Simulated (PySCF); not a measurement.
Gas-phase reaction: 5 SiO₂ + 2 H₃SiOH = 4 SiO(OH)₂ + 3 Si

Energies from PySCF, thermal terms from the rigid-rotor harmonic-oscillator model, ideal gas at 1 bar. † marks an energy on the PBE0/def2-TZVP geometry and frequencies; other levels use their own. 6-31G* has spherical d functions here. Open shells (unrestricted): Si (multiplicity 3, electronic degeneracy 9); the rest are closed-shell singlets. Spin-orbit splitting is ignored; it lowers the true energy and changes the entropy of Si. B3LYP is the form with VWN-RPA correlation. H₃SiOH, SiO(OH)₂: computed as isolated molecules; such fragments, hydroxides, amides, oligomers or adducts are transient or little studied in the gas. The harmonic model lacks anharmonicity and excited electronic states, which grow with temperature; levels with a mode under 35 cm⁻¹ are left out. Internal rotation in H₃SiOH, SiO(OH)₂ is treated as a harmonic vibration of one conformer, which makes the entropy rough.

ΔH° and ΔS° at 298 K: B3LYP/6-31G* 104 kJ, 1 J/K; HF/6-31G* -390 kJ, 0 J/K; HF/def2-TZVP† -377 kJ, 1 J/K; M06-2X/def2-TZVP† 7 kJ, 1 J/K.

Q: With the heat capacities included, give log10 K (1 bar) at 500, 1000, 1200, 1400, 1600 K from B3LYP/6-31G*, HF/6-31G*, HF/def2-TZVP†, M06-2X/def2-TZVP†.

A: 
```json
[
 {"T (K)": "500", "B3LYP/6-31G*": "-10.7", "HF/6-31G*": "40.9", "HF/def2-TZVP†": "39.6", "M06-2X/def2-TZVP†": "-0.5"},
 {"T (K)": "1000", "B3LYP/6-31G*": "-4.8", "HF/6-31G*": "21.0", "HF/def2-TZVP†": "20.3", "M06-2X/def2-TZVP†": "0.2"},
 {"T (K)": "1200", "B3LYP/6-31G*": "-3.8", "HF/6-31G*": "17.7", "HF/def2-TZVP†": "17.1", "M06-2X/def2-TZVP†": "0.4"},
 {"T (K)": "1400", "B3LYP/6-31G*": "-3.1", "HF/6-31G*": "15.3", "HF/def2-TZVP†": "14.8", "M06-2X/def2-TZVP†": "0.5"},
 {"T (K)": "1600", "B3LYP/6-31G*": "-2.5", "HF/6-31G*": "13.6", "HF/def2-TZVP†": "13.1", "M06-2X/def2-TZVP†": "0.6"}
]
```
